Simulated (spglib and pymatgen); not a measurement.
Simulated powder pattern, Co Kα, λ = 1.79026 Å (kinematic, ideal powder, no thermal factors, no anomalous dispersion; the 14 strongest lines at most, above 1 %, up to 2θ = 90°):

```csv
2θ (°),I/Imax (%)
33.33,87
38.67,100
55.84,71
66.61,42
69.99,24
82.94,12
```

**Question.** To which candidate does the pattern belong?
A) TmMg, Pm-3m (No. 221), a = b = c = 3.7470 Å, α = β = γ = 90.00°
B) TmS, Fm-3m (No. 225), a = b = c = 5.4067 Å, α = β = γ = 90.00°
C) MgS, Fm-3m (No. 225), a = b = c = 5.2088 Å, α = β = γ = 90.00°
D) TmIr, Pm-3m (No. 221), a = b = c = 3.3566 Å, α = β = γ = 90.00°

**Answer.** B, TmS, Fm-3m (No. 225), a = b = c = 5.4067 Å, α = β = γ = 90.00°

Other candidates: MgS, DFT-relaxed, Materials Project mp-1315; TmIr, DFT-relaxed, Materials Project mp-11483; TmMg, DFT-relaxed, Materials Project mp-1505.

The structure is the DFT-relaxed one (GGA, GGA+U or r2SCAN) of Materials Project entry mp-1766. (spglib and pymatgen; tolerance 0.01 Å.)
